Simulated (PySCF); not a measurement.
Gas-phase reaction: AlH3.NH3 + 2 CH4 ⇌ Al(CH3)2NH2 + 6 H

Energies from PySCF, thermal terms from the rigid-rotor harmonic-oscillator model, ideal gas at 1 bar. † marks an energy on the PBE0/def2-TZVP geometry and frequencies; other levels use their own. MP2 freezes the core. 6-31G* has spherical d functions here. Open shells (unrestricted): H (multiplicity 2); the rest are closed-shell singlets. B3LYP is the form with VWN-RPA correlation. Adducts (AlH3.NH3) have no counterpoise correction, and HF, PBE, BLYP, B3LYP and PBE0 lack dispersion. AlH3.NH3, Al(CH3)2NH2: computed as isolated molecules; such fragments, hydroxides, amides, oligomers or adducts are transient or little studied in the gas. MP2 isn't extrapolated to the basis-set limit.

| level | ΔH°(298 K), kJ |
|---|---|
| B3LYP/6-31G* | 1396 |
| B3LYP/def2-TZVP† | [?] |
| BLYP/def2-TZVP† | 1346 |
| MP2/def2-SVP† | [?] |
| MP2/def2-TZVPP† | [?] |
| PBE0/def2-TZVP | 1304 |
| LDA/def2-TZVP† | [?] |
| ωB97M-V/def2-TZVP† | 1340 |
| ωB97X-V/def2-TZVP† | 1342 |

### Question
Fill in the missing entries.

### Answer

- B3LYP/def2-TZVP†, ΔH°(298 K), kJ: 1369
- MP2/def2-SVP†, ΔH°(298 K), kJ: 1251
- MP2/def2-TZVPP†, ΔH°(298 K), kJ: 1269
- LDA/def2-TZVP†, ΔH°(298 K), kJ: 1415
